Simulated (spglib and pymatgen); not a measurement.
Space group Imm2 (No. 44); a = 2.7419 Å, b = 8.8175 Å, c = 4.7929 Å, α = β = γ = 90.00°

```json
[
 {"atom": "Re", "site": "2b", "symmetry": "mm2", "x": "0.0000", "y": "0.5000", "z": "0.3282"},
 {"atom": "Re", "site": "4d", "symmetry": "m..", "x": "0.0000", "y": "0.2517", "z": "0.0017"},
 {"atom": "Ru", "site": "2a", "symmetry": "mm2", "x": "0.0000", "y": "0.0000", "z": "0.3350"}
]
```

All Re atoms are moved by 0.15 Å along [110], the rest is kept.

Problem. Give the symmetry of the changed crystal and its independent sites.

Solution. Triclinic, point group 1 (order 1, from 4), Pearson symbol aP4. Sites in one of the equivalent settings:

Space group P1 (No. 1); a = 2.7419 Å, b = 4.7929 Å, c = 5.2019 Å, α = 117.43°, β = 105.28°, γ = 90.00°

| atom | site | symmetry | x | y | z |
|---|---|---|---|---|---|
| Re | 1a | 1 | 0.5000 | 0.8119 | 0.9675 |
| Re | 1a | 1 | 0.7483 | 0.7338 | 0.4642 |
| Re | 1a | 1 | 0.2517 | 0.2372 | 0.4709 |
| Ru | 1a | 1 | 0.0000 | 0.3350 | 0.0000 |

Structure: Materials Project mp-974455, relaxed with DFT. Analysis: spglib and pymatgen, 0.01 Å.
